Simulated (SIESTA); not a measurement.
SIESTA 5.4.2, DFT, PBE, numerical atomic orbitals DZP, PseudoDojo PBE standard norm-conserving (rewritten from UPF to PSML): C, long cell, atoms displaced (from the phase in space group 164, mp-990424) (C8), 8 atoms. Basis and mesh were picked for this test and aren't claimed converged.

| Item | Value |
|---|---|
| cell | 2.46, 2.46, 48.27 Å; 90, 90, 120° |
| distance to the nearest atom | 1.32 to 1.40 Å |
| task | scf |
| k mesh | 8×8×1 |
| PAO.BasisSize | DZP |
| PAO.EnergyShift | 0.01 Ry |
| MeshCutoff | 300 Ry |
| ElectronicTemperature | 300 K |
| MaxSCFIterations | 200 |
| SCF.DM.Tolerance | 0.0001 |
| Diag.ParallelOverK | true |
| SolutionMethod | diagon (default) |
| Diag.Algorithm | Divide-and-Conquer (default) |
| SCF.H.Tolerance | 0.001 eV (default) |
| k-points | 37 |
| basis orbitals | 104 |
| electrons | 32 |
| real-space mesh | 24×24×512 |

Settings of this run: SCF.Mixer.Method = linear, SCF.Mixer.Weight = 0.25, SCF.Mixer.History = 6, SCF.Mix = Hamiltonian, SCF.Mixer.Restart = 0; 2 ranks.

```tsv
iteration	FreeEng (eV)	dDmax	dHmax (eV)
1	-1307.802551	1.845609	3.642225
2	-1308.099865	0.029154	2.305323
3	-1308.231778	0.020821	1.463336
4	-1308.289475	0.014201	0.925794
5	-1308.314465	0.009470	0.582548
6	-1308.325223	0.006227	0.364109
7	-1308.329838	0.004055	0.225745
8	-1308.331814	0.002622	0.138578
9	-1308.332660	0.001686	0.084009
10	-1308.333023	0.001079	0.050103
11	-1308.333179	0.000688	0.029228
12	-1308.333246	0.000446	0.016522
13	-1308.333275	0.000290	0.008903
14	-1308.333287	0.000188	0.004424
15	-1308.333293	0.000122	0.002716
16	-1308.333295	0.000082	0.002531
17	-1308.333296	0.000056	0.002216
18	-1308.333297	0.000038	0.001865
19	-1308.333297	0.000026	0.001528
20	-1308.333297	0.000018	0.001228
21	-1308.333297	0.000012	0.000973
```

It converged after 21 SCF iterations.

Question: Which change of one setting makes this cycle converge in far fewer steps?

Answer: Several could match; the one computed here: SCF.Mixer.Method = Broyden (8 SCF iterations), all else kept. The first change moves the result by: energy equal as printed, forces (largest component) 0.11 meV/Å, pressure 0.0033 GPa. Counts are of single runs.
